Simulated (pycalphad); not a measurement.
Computed with pycalphad from the COST 507 light-alloy database (1999), at 1 atm. These are 1990s assessments: newer ones move some temperatures and phases. Phase fractions are per mole of atoms.

Problem. Give the equilibrium state of Li-9.542Mg-88.77Al (wt.%) at 167 °C.

Solution. 
```
T = 440.00 K, P = 101325 Pa, N = 1 mol of atoms
G = -16251 J/mol, H = 1200 J/mol, S = 39.66 J/(mol K)  (SER reference)
chemical potentials (J/mol): Li -47896, Mg -20979, Al -13345
phase             fraction      x(Li)      x(Mg)      x(Al)
FCC_A1              0.6819     0.0151     0.0276     0.9573
ALMG_BETA           0.2088       none     0.3886     0.6114
ALLI                0.1093     0.4731   0.000102     0.5268
```

Problem. Give the equilibrium state of Li-9.542Mg-88.77Al (wt.%) at 527 °C.

Solution. 
```
T = 800.00 K, P = 101325 Pa, N = 1 mol of atoms
G = -34663 J/mol, H = 14623 J/mol, S = 61.61 J/(mol K)  (SER reference)
chemical potentials (J/mol): Li -64575, Mg -45780, Al -31123
phase             fraction      x(Li)      x(Mg)      x(Al)
FCC_A1              0.7937     0.0583     0.0695     0.8722
LIQUID              0.2063     0.0762     0.2172     0.7066
```

Database names, with the compositions (at.%) that they take in these runs: ALLI: Al 52 Li 47; ALMG_BETA: Al 61 Mg 39. FCC_A1 is fcc. An entry "none" or "no" means that the model of the phase leaves that element out.
